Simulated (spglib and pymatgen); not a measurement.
Simulated powder pattern, Co Kα, λ = 1.79026 Å (kinematic, ideal powder, no thermal factors, no anomalous dispersion; the 14 strongest lines at most, above 1 %, up to 2θ = 90°):

```
2θ (°)  I/Imax (%)
------  ----------
13.32          100
19.82           28
23.95           96
27.00           14
33.57           71
33.86           64
37.82           34
38.81           33
41.44           24
42.59           16
55.67           21
56.78           15
58.07           14
58.60           14
```

**Question.** To which candidate does the pattern belong?
A) RbAs4H3O12, P1 (No. 1), a = 5.1841 Å, b = 7.0373 Å, c = 7.8016 Å, α = 116.46°, β = 94.98°, γ = 95.32°
B) KAs4H3O12, P1 (No. 1), a = 5.2487 Å, b = 7.1849 Å, c = 7.7959 Å, α = 63.34°, β = 79.22°, γ = 84.47°
C) CaAsH5O6, Cc (No. 9), a = 6.7076 Å, b = 15.4369 Å, c = 6.0683 Å, α = γ = 90.00°, β = 121.00°
D) CaH4SO6, C2/c (No. 15), a = 6.4107 Å, b = 15.0855 Å, c = 5.7642 Å, α = γ = 90.00°, β = 114.23°

**Answer.** C, CaAsH5O6, Cc (No. 9), a = 6.7076 Å, b = 15.4369 Å, c = 6.0683 Å, α = γ = 90.00°, β = 121.00°

Other candidates: KAs4H3O12, DFT-relaxed, Materials Project mp-1223531; CaH4SO6, DFT-relaxed, Materials Project mp-23690; RbAs4H3O12, DFT-relaxed, Materials Project mp-1219627.

The structure is the DFT-relaxed one (GGA, GGA+U or r2SCAN) of Materials Project entry mp-24120. (spglib and pymatgen; tolerance 0.01 Å.)
